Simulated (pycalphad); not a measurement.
An equivalent pycalphad script:

```python
from pycalphad import Database, equilibrium, calculate, variables as v
import numpy as np
db = Database('COST507.tdb')
comps = ['AL', 'MN', 'MG', 'VA']
phases = ['AL11MN4', 'AL12MN', 'AL4MN', 'AL6MN', 'AL8MN5_D810', 'ALMGMN_T', 'ALMG_BETA', 'ALMG_EPS', 'ALMG_GAMMA', 'BCC_A2', 'CBCC_A12', 'CUB_A13', 'FCC_A1', 'HCP_A3', 'LIQUID']
eq = equilibrium(db, comps, phases, {v.X('MN'): 0.0035, v.X('MG'): 0.0051, v.T: np.arange(1650, 349, -25), v.P: 101325, v.N: 1}, output=['HM', 'SM'])
```

All values are pycalphad results on the COST 507 light-alloy database (1999) (1 atm), not direct measurements. No gas phase is included, though pure Mg would boil below 1650 K. These are 1990s assessments: newer ones move some temperatures and phases. Amounts are mole fractions of atoms. Kinetics are ignored, which matters at the lower temperatures.

Results at three of the temperatures:

```
T = 1575.00 K, P = 101325 Pa, N = 1 mol of atoms
G = -90328 J/mol, H = 48956 J/mol, S = 88.43 J/(mol K)  (SER reference)
chemical potentials (J/mol): Al -89584, Mn -194071, Mg -163884
phase             fraction      x(Al)      x(Mn)      x(Mg)
LIQUID              1.0000     0.9914     0.0035     0.0051
```

```
T = 1200.00 K, P = 101325 Pa, N = 1 mol of atoms
G = -58714 J/mol, H = 37028 J/mol, S = 79.79 J/(mol K)  (SER reference)
chemical potentials (J/mol): Al -58084, Mn -152363, Mg -116811
phase             fraction      x(Al)      x(Mn)      x(Mg)
LIQUID              1.0000     0.9914     0.0035     0.0051
```

```
T = 1100.00 K, P = 101325 Pa, N = 1 mol of atoms
G = -50872 J/mol, H = 33849 J/mol, S = 77.02 J/(mol K)  (SER reference)
chemical potentials (J/mol): Al -50272, Mn -142038, Mg -104893
phase             fraction      x(Al)      x(Mn)      x(Mg)
LIQUID              1.0000     0.9914     0.0035     0.0051
```

Changes of the phase set, refined by bisection:

| T (K) | phases above | phases below |
|---|---|---|
| 930.2 | LIQUID | FCC_A1 + LIQUID |
| 925.0 | FCC_A1 + LIQUID | FCC_A1 |
| 863.8 | FCC_A1 | AL6MN + FCC_A1 |
| 724.3 | AL6MN + FCC_A1 | AL12MN + AL6MN + FCC_A1 |
| 722.5 | AL12MN + AL6MN + FCC_A1 | AL12MN + FCC_A1 |

Database names, with the compositions (at.%) that they take in these runs: AL6MN: Al 86 Mn 14; AL12MN: Al 92 Mn 8. FCC_A1 is fcc.
